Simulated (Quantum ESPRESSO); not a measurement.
# BaHfO3(001), BaO on both faces: a series in the number of cells, part 8 of 16

Aim: how the results for BaHfO3(001), BaO on both faces change with the number of cells.

Quantum ESPRESSO 7.5; plane-wave DFT, PBE, GBRV ultrasoft pseudopotentials.

So far. Step 11 (Electrostatic potential, 1 cells): The slope in the vacuum is 0.100 eV/Å for an applied 0.10 V/Å, as it should be. Step 13 (Relaxation with pw.x, 2 cells): The relaxation lowers the energy by 12 meV an atom.

### 15. Ground state, 2 cells: field 0.1 V/Å

Input file m1.f1.in:

```
&control
  prefix = 'm1.f1'
  outdir = './out'
  pseudo_dir = './pseudo'
  calculation = 'scf'
  tprnfor = .true.
  tefield = .true.
  dipfield = .true.
/
&system
  ibrav = 0
  nat = 12
  ntyp = 3
  ecutwfc = 40
  ecutrho = 200
  occupations = 'fixed'
  edir = 3
  emaxpos = 0.97
  eopreg = 0.04
  eamp = 0.00194469
  nbnd = 52
/
&electrons
  conv_thr = 1e-09
  mixing_beta = 0.4
  electron_maxstep = 120
  mixing_mode = 'plain'
  startingpot = 'file'
/
ATOMIC_SPECIES
  Ba  137.3270  ba_pbe_v1.uspp.F.UPF
  O   15.9990  o_pbe_v1.2.uspp.F.UPF
  Hf  178.4900  hf_pbe_v1.uspp.F.UPF
CELL_PARAMETERS angstrom
  4.20402568300000 0.00000000000000 0.00000000000000
  0.00000000000000 4.20402568300000 0.00000000000000
  0.00000000000000 0.00000000000000 24.42338730123809
ATOMIC_POSITIONS crystal
  Ba  0.000000000000 0.000000000000 0.332954311500
  O   0.500000000000 0.500000000000 0.328214933500
  Hf  0.500000000000 0.500000000000 0.412158726200
  O   0.500000000000 0.000000000000 0.413085368400
  O   0.000000000000 0.500000000000 0.413085368400
  Ba  0.000000000000 0.000000000000 0.500000000000
  O   0.500000000000 0.500000000000 0.500000000000
  Hf  0.500000000000 0.500000000000 0.587841273800
  O   0.500000000000 0.000000000000 0.586914631600
  O   0.000000000000 0.500000000000 0.586914631600
  Ba  0.000000000000 0.000000000000 0.667045688500
  O   0.500000000000 0.500000000000 0.671785066500
K_POINTS automatic
  4 4 1 0 0 0
```

The run is started by

```bash
cp -r out/m1.f0.save out/m1.f1.save
OMP_NUM_THREADS=1 mpirun -n 8 pw.x -nk 1 -in m1.f1.in > m1.f1.out
```

Output:

```text
[banner, memory and clock lines left out]
Program PWSCF v.7.5 starts
[...]
number of electrons       =        96.00
     number of Kohn-Sham states=           52
     kinetic-energy cutoff     =      40.0000  Ry
     charge density cutoff     =     200.0000  Ry
[...]
number of k points=    10
[...]
Dense  grid:   139131 G-vectors     FFT dimensions: (  36,  36, 216)
[...]
The initial density is read from file :
[...]
negative rho (up, down):  4.960E-01 0.000E+00
[...]
Starting wfcs are   93 randomized atomic wfcs
[...]
negative rho (up, down):  4.960E-01 0.000E+00
[...]
estimated scf accuracy    <       0.00580090 Ry
[...]
negative rho (up, down):  4.960E-01 0.000E+00
[...]
estimated scf accuracy    <       0.00494985 Ry
[...]
negative rho (up, down):  4.960E-01 0.000E+00
[...]
estimated scf accuracy    <       0.00007394 Ry
[...]
negative rho (up, down):  4.960E-01 0.000E+00
[...]
estimated scf accuracy    <       0.00001857 Ry
[...]
negative rho (up, down):  4.960E-01 0.000E+00
[...]
estimated scf accuracy    <       0.00000162 Ry
[...]
negative rho (up, down):  4.960E-01 0.000E+00
[...]
estimated scf accuracy    <       0.00000263 Ry
[...]
negative rho (up, down):  4.960E-01 0.000E+00
[...]
estimated scf accuracy    <       0.00000005 Ry
[...]
negative rho (up, down):  4.960E-01 0.000E+00
[...]
estimated scf accuracy    <       0.00000024 Ry
[...]
negative rho (up, down):  4.960E-01 0.000E+00
[...]
estimated scf accuracy    <          1.9E-09 Ry
[...]
negative rho (up, down):  4.960E-01 0.000E+00
[...]
Computed dipole along edir(3) :
        Dipole                0.1683 Ry au,          0.4278 Debye
        Dipole field          0.0007 Ry au,
        E field amplitude [Ha a.u.]:  1.9447E-03
        Potential amp.        0.1080 Ry
        Total length         44.3074 bohr
[...]
highest occupied, lowest unoccupied level (ev):     2.1423    4.3853
!    total energy              =    -756.61442734 Ry
     estimated scf accuracy    <          4.4E-10 Ry
[...]
one-electron contribution =   -5131.78968115 Ry
     hartree contribution      =    2595.85176453 Ry
     xc contribution           =    -286.41882660 Ry
     ewald contribution        =    2065.74284830 Ry
     electric field correction =      -0.00053242 Ry
     convergence has been achieved in  10 iterations
     negative rho (up, down):  4.960E-01 0.000E+00
[...]
Total force =     0.009879     Total SCF correction =     0.000086
[...]
```

Run time: 28 s. Hardware: 8 MPI ranks of Arm Neoverse V2, shared host; peak memory 1.2 GiB.

Numbers from this step:

* free energy: -10294.2637 eV
* dipole along the normal: 0.08907 e·Å
* valence top, on the run's zero: 2.142 eV
* conduction bottom, on the run's zero: 4.385 eV
* gap by band count: 2.243 eV

### 16. Relaxing the ions, 2 cells: field 0.1 V/Å

m1.r1.in is the input of step 15 with these lines changed:

```diff
@@ -1,9 +1,11 @@
 &control
-  prefix = 'm1.f1'
+  prefix = 'm1.r1'
   outdir = './out'
   pseudo_dir = './pseudo'
-  calculation = 'scf'
-  tprnfor = .true.
+  nstep = 90
+  forc_conv_thr = 6e-05
+  calculation = 'relax'
   tefield = .true.
   dipfield = .true.
+  etot_conv_thr = 1e-07
 /
@@ -20,10 +22,9 @@
   eamp = 0.00194469
-  nbnd = 52
 /
 &electrons
-  conv_thr = 1e-09
+  conv_thr = 1e-10
   mixing_beta = 0.4
   electron_maxstep = 120
-  mixing_mode = 'plain'
-  startingpot = 'file'
+/
+&ions
 /
```

The run is started by

```bash
OMP_NUM_THREADS=1 mpirun -n 8 pw.x -nk 1 -in m1.r1.in > m1.r1.out
```

Output:

```text
[banner, memory and clock lines left out]
Program PWSCF v.7.5 starts
[...]
number of electrons       =        96.00
     number of Kohn-Sham states=           48
     kinetic-energy cutoff     =      40.0000  Ry
     charge density cutoff     =     200.0000  Ry
[...]
number of k points=    10
[...]
Dense  grid:   139131 G-vectors     FFT dimensions: (  36,  36, 216)
[...]
negative rho (up, down):  5.244E-01 0.000E+00
[...]
Starting wfcs are   93 randomized atomic wfcs
[...]
negative rho (up, down):  5.065E-01 0.000E+00
[...]
estimated scf accuracy    <       4.59370668 Ry
[...]
negative rho (up, down):  5.003E-01 0.000E+00
[...]
estimated scf accuracy    <       0.81590910 Ry
[...]
negative rho (up, down):  4.963E-01 0.000E+00
[...]
estimated scf accuracy    <       0.11819439 Ry
[...]
negative rho (up, down):  4.946E-01 0.000E+00
[...]
estimated scf accuracy    <       0.01930787 Ry
[...]
negative rho (up, down):  4.958E-01 0.000E+00
[...]
estimated scf accuracy    <       0.00191826 Ry
[...]
negative rho (up, down):  4.961E-01 0.000E+00
[...]
estimated scf accuracy    <       0.00076262 Ry
[...]
negative rho (up, down):  4.961E-01 0.000E+00
[...]
estimated scf accuracy    <       0.00017523 Ry
[...]
negative rho (up, down):  4.961E-01 0.000E+00
[...]
estimated scf accuracy    <       0.00007208 Ry
[...]
negative rho (up, down):  4.961E-01 0.000E+00
[...]
estimated scf accuracy    <       0.00001723 Ry
[...]
negative rho (up, down):  4.961E-01 0.000E+00
[...]
estimated scf accuracy    <       0.00000140 Ry
[...]
negative rho (up, down):  4.961E-01 0.000E+00
[...]
estimated scf accuracy    <       0.00000055 Ry
[...]
negative rho (up, down):  4.961E-01 0.000E+00
[...]
estimated scf accuracy    <       0.00000010 Ry
[...]
negative rho (up, down):  4.960E-01 0.000E+00
[...]
estimated scf accuracy    <       0.00000004 Ry
[...]
negative rho (up, down):  4.960E-01 0.000E+00
[...]
estimated scf accuracy    <       0.00000001 Ry
[...]
negative rho (up, down):  4.960E-01 0.000E+00
[...]
estimated scf accuracy    <          2.7E-09 Ry
[...]
negative rho (up, down):  4.960E-01 0.000E+00
[...]
estimated scf accuracy    <          4.6E-10 Ry
[...]
negative rho (up, down):  4.960E-01 0.000E+00
[...]
highest occupied level (ev):     2.1423
!    total energy              =    -756.61442734 Ry
     estimated scf accuracy    <          3.1E-11 Ry
[...]
one-electron contribution =   -5131.78971347 Ry
     hartree contribution      =    2595.85178144 Ry
     xc contribution           =    -286.41881093 Ry
     ewald contribution        =    2065.74284830 Ry
     electric field correction =      -0.00053268 Ry
     convergence has been achieved in  17 iterations
     negative rho (up, down):  4.960E-01 0.000E+00
[...]
Total force =     0.009868     Total SCF correction =     0.000017
[...]
negative rho (up, down):  4.960E-01 0.000E+00
[...]
negative rho (up, down):  4.960E-01 0.000E+00
[...]
estimated scf accuracy    <       0.00001454 Ry
[...]
negative rho (up, down):  4.960E-01 0.000E+00
[...]
estimated scf accuracy    <       0.00000402 Ry
[...]
negative rho (up, down):  4.960E-01 0.000E+00
[...]
estimated scf accuracy    <       0.00000063 Ry
[...]
negative rho (up, down):  4.960E-01 0.000E+00
[...]
estimated scf accuracy    <       0.00000025 Ry
[...]
negative rho (up, down):  4.960E-01 0.000E+00
[...]
estimated scf accuracy    <       0.00000004 Ry
[...]
negative rho (up, down):  4.960E-01 0.000E+00
[...]
estimated scf accuracy    <       0.00000003 Ry
[...]
negative rho (up, down):  4.960E-01 0.000E+00
[...]
estimated scf accuracy    <          1.5E-09 Ry
[...]
negative rho (up, down):  4.960E-01 0.000E+00
[...]
estimated scf accuracy    <          7.4E-10 Ry
[...]
negative rho (up, down):  4.960E-01 0.000E+00
[...]
estimated scf accuracy    <          1.8E-10 Ry
[...]
negative rho (up, down):  4.960E-01 0.000E+00
[...]
highest occupied level (ev):     2.1155
!    total energy              =    -756.61448429 Ry
     estimated scf accuracy    <          1.9E-11 Ry
[...]
one-electron contribution =   -5131.78463954 Ry
     hartree contribution      =    2595.84998779 Ry
     xc contribution           =    -286.41889094 Ry
     ewald contribution        =    2065.73964942 Ry
     electric field correction =      -0.00059102 Ry
     convergence has been achieved in  10 iterations
     negative rho (up, down):  4.960E-01 0.000E+00
[...]
Total force =     0.002411     Total SCF correction =     0.000018
[...]
negative rho (up, down):  4.960E-01 0.000E+00
[...]
negative rho (up, down):  4.960E-01 0.000E+00
[...]
estimated scf accuracy    <       0.00000381 Ry
[...]
negative rho (up, down):  4.960E-01 0.000E+00
[...]
estimated scf accuracy    <       0.00000239 Ry
[...]
negative rho (up, down):  4.960E-01 0.000E+00
[...]
estimated scf accuracy    <       0.00000007 Ry
[...]
negative rho (up, down):  4.960E-01 0.000E+00
[...]
estimated scf accuracy    <       0.00000002 Ry
[...]
negative rho (up, down):  4.960E-01 0.000E+00
[...]
estimated scf accuracy    <          1.7E-09 Ry
[...]
negative rho (up, down):  4.960E-01 0.000E+00
[...]
estimated scf accuracy    <          5.9E-10 Ry
[...]
negative rho (up, down):  4.960E-01 0.000E+00
[...]
estimated scf accuracy    <          8.0E-11 Ry
[...]
negative rho (up, down):  4.960E-01 0.000E+00
[...]
highest occupied level (ev):     2.1137
!    total energy              =    -756.61449000 Ry
     estimated scf accuracy    <          2.0E-11 Ry
[...]
one-electron contribution =   -5131.76950214 Ry
     hartree contribution      =    2595.84266250 Ry
     xc contribution           =    -286.41888793 Ry
     ewald contribution        =    2065.73184203 Ry
     electric field correction =      -0.00060446 Ry
     convergence has been achieved in   8 iterations
     negative rho (up, down):  4.960E-01 0.000E+00
[...]
Total force =     0.001744     Total SCF correction =     0.000024
[...]
negative rho (up, down):  4.960E-01 0.000E+00
[...]
negative rho (up, down):  4.960E-01 0.000E+00
[...]
estimated scf accuracy    <       0.00001295 Ry
[...]
negative rho (up, down):  4.960E-01 0.000E+00
[...]
estimated scf accuracy    <       0.00000778 Ry
[...]
negative rho (up, down):  4.960E-01 0.000E+00
[...]
estimated scf accuracy    <       0.00000016 Ry
[...]
negative rho (up, down):  4.960E-01 0.000E+00
[...]
estimated scf accuracy    <       0.00000008 Ry
[...]
negative rho (up, down):  4.960E-01 0.000E+00
[...]
estimated scf accuracy    <          4.5E-09 Ry
[...]
negative rho (up, down):  4.960E-01 0.000E+00
[...]
estimated scf accuracy    <          1.0E-09 Ry
[...]
negative rho (up, down):  4.960E-01 0.000E+00
[...]
estimated scf accuracy    <          3.7E-10 Ry
[...]
negative rho (up, down):  4.960E-01 0.000E+00
[...]
estimated scf accuracy    <          7.4E-11 Ry
[...]
negative rho (up, down):  4.960E-01 0.000E+00
[...]
estimated scf accuracy    <          3.9E-11 Ry
[...]
negative rho (up, down):  4.960E-01 0.000E+00
[...]
highest occupied level (ev):     2.1133
!    total energy              =    -756.61449564 Ry
     estimated scf accuracy    <          2.3E-12 Ry
[...]
one-electron contribution =   -5131.73553712 Ry
     hartree contribution      =    2595.82597639 Ry
     xc contribution           =    -286.41884217 Ry
     ewald contribution        =    2065.71452381 Ry
     electric field correction =      -0.00061655 Ry
     convergence has been achieved in  10 iterations
     negative rho (up, down):  4.960E-01 0.000E+00
[...]
Total force =     0.001590     Total SCF correction =     0.000006
[...]
negative rho (up, down):  4.960E-01 0.000E+00
[...]
negative rho (up, down):  4.960E-01 0.000E+00
[...]
estimated scf accuracy    <       0.00001272 Ry
[...]
negative rho (up, down):  4.960E-01 0.000E+00
[...]
estimated scf accuracy    <       0.00000839 Ry
[...]
negative rho (up, down):  4.960E-01 0.000E+00
[...]
estimated scf accuracy    <       0.00000018 Ry
[...]
negative rho (up, down):  4.960E-01 0.000E+00
[...]
estimated scf accuracy    <       0.00000010 Ry
[...]
negative rho (up, down):  4.960E-01 0.000E+00
[...]
estimated scf accuracy    <          6.1E-09 Ry
[...]
negative rho (up, down):  4.960E-01 0.000E+00
[...]
estimated scf accuracy    <          2.6E-09 Ry
[...]
negative rho (up, down):  4.960E-01 0.000E+00
[...]
estimated scf accuracy    <          4.9E-10 Ry
[...]
negative rho (up, down):  4.960E-01 0.000E+00
[...]
estimated scf accuracy    <          5.6E-11 Ry
[...]
negative rho (up, down):  4.960E-01 0.000E+00
[...]
estimated scf accuracy    <          6.2E-11 Ry
[...]
negative rho (up, down):  4.960E-01 0.000E+00
[...]
highest occupied level (ev):     2.1134
!    total energy              =    -756.61449875 Ry
     estimated scf accuracy    <          3.5E-12 Ry
[...]
one-electron contribution =   -5131.69635424 Ry
     hartree contribution      =    2595.80674866 Ry
     xc contribution           =    -286.41878605 Ry
     ewald contribution        =    2065.69451349 Ry
     electric field correction =      -0.00062061 Ry
     convergence has been achieved in  10 iterations
     negative rho (up, down):  4.960E-01 0.000E+00
[...]
Total force =     0.000974     Total SCF correction =     0.000006
[...]
negative rho (up, down):  4.960E-01 0.000E+00
[...]
negative rho (up, down):  4.960E-01 0.000E+00
[...]
estimated scf accuracy    <       0.00000172 Ry
[...]
negative rho (up, down):  4.960E-01 0.000E+00
[...]
estimated scf accuracy    <       0.00000121 Ry
[...]
negative rho (up, down):  4.960E-01 0.000E+00
[...]
estimated scf accuracy    <       0.00000003 Ry
[...]
negative rho (up, down):  4.960E-01 0.000E+00
[...]
estimated scf accuracy    <       0.00000003 Ry
[...]
negative rho (up, down):  4.960E-01 0.000E+00
[...]
estimated scf accuracy    <          1.2E-09 Ry
[...]
negative rho (up, down):  4.960E-01 0.000E+00
[...]
estimated scf accuracy    <          1.2E-09 Ry
[...]
negative rho (up, down):  4.960E-01 0.000E+00
[...]
estimated scf accuracy    <          1.5E-10 Ry
[...]
negative rho (up, down):  4.960E-01 0.000E+00
[...]
estimated scf accuracy    <          7.1E-11 Ry
[...]
negative rho (up, down):  4.960E-01 0.000E+00
[...]
estimated scf accuracy    <          1.1E-11 Ry
[...]
negative rho (up, down):  4.960E-01 0.000E+00
[...]
highest occupied level (ev):     2.1137
!    total energy              =    -756.61449942 Ry
     estimated scf accuracy    <          1.9E-12 Ry
[...]
one-electron contribution =   -5131.67848686 Ry
     hartree contribution      =    2595.79801834 Ry
     xc contribution           =    -286.41876233 Ry
     ewald contribution        =    2065.68535002 Ry
     electric field correction =      -0.00061858 Ry
     convergence has been achieved in  10 iterations
     negative rho (up, down):  4.960E-01 0.000E+00
[...]
Total force =     0.000341     Total SCF correction =     0.000006
[...]
negative rho (up, down):  4.960E-01 0.000E+00
[...]
negative rho (up, down):  4.960E-01 0.000E+00
[...]
estimated scf accuracy    <       0.00000006 Ry
[...]
negative rho (up, down):  4.960E-01 0.000E+00
[...]
estimated scf accuracy    <       0.00000002 Ry
[...]
negative rho (up, down):  4.960E-01 0.000E+00
[...]
estimated scf accuracy    <          2.4E-09 Ry
[...]
negative rho (up, down):  4.960E-01 0.000E+00
[...]
estimated scf accuracy    <          3.6E-10 Ry
[...]
negative rho (up, down):  4.960E-01 0.000E+00
[...]
estimated scf accuracy    <          7.0E-11 Ry
[...]
negative rho (up, down):  4.960E-01 0.000E+00
[...]
estimated scf accuracy    <          1.0E-11 Ry
[...]
negative rho (up, down):  4.960E-01 0.000E+00
[...]
highest occupied level (ev):     2.1139
!    total energy              =    -756.61449952 Ry
     estimated scf accuracy    <          2.3E-12 Ry
[...]
one-electron contribution =   -5131.67165345 Ry
     hartree contribution      =    2595.79471372 Ry
     xc contribution           =    -286.41875817 Ry
     ewald contribution        =    2065.68181554 Ry
     electric field correction =      -0.00061715 Ry
     convergence has been achieved in   7 iterations
     negative rho (up, down):  4.960E-01 0.000E+00
[...]
Total force =     0.000159     Total SCF correction =     0.000006
[...]
negative rho (up, down):  4.960E-01 0.000E+00
[...]
negative rho (up, down):  4.960E-01 0.000E+00
[...]
Dipole                0.2053 Ry au,          0.5218 Debye
        Dipole field          0.0009 Ry au,
        E field amplitude [Ha a.u.]:  1.9447E-03
        Potential amp.        0.0938 Ry
        Total length         44.3074 bohr
[...]
estimated scf accuracy    <       0.00000002 Ry
[...]
negative rho (up, down):  4.960E-01 0.000E+00
[...]
Computed dipole along edir(3) :
[...]
```

Run time: 2.9 min. Hardware: 8 MPI ranks; peak memory 1.6 GiB; 23 min of CPU time.

The steps of the relaxation:

```
step  energy less that of the first step (eV)  largest force (eV/Å)
   1                                   0.0000                0.1169
   2                                  -0.0008                0.0342
   3                                  -0.0009                0.0242
   4                                  -0.0009                0.0250
   5                                  -0.0010                0.0140
   6                                  -0.0010                0.0052
   7                                  -0.0010                0.0019
   8                                  -0.0010                0.0014
```

This step gave:

* free energy: -10294.2647 eV
* dipole along the normal: 0.1087 e·Å
* valence top, on the run's zero: 2.114 eV

[end of part 8 of 16]

[Logs are printed without paths, hosts, clocks, repeated set-up lines and the standing remarks that a program may print on its own settings, such as how far it seeks lower states.]

[Hosts, paths, dates, database ids (printed as entryN), source tags and the programs' standing remarks are cut or masked in the printed files.]

[Maps of the electrostatic potential energy from the unnamed code leave out the sawtooth potential of an applied field or a dipole correction, so their vacuum need not be flat; planar profiles and work functions include it.]
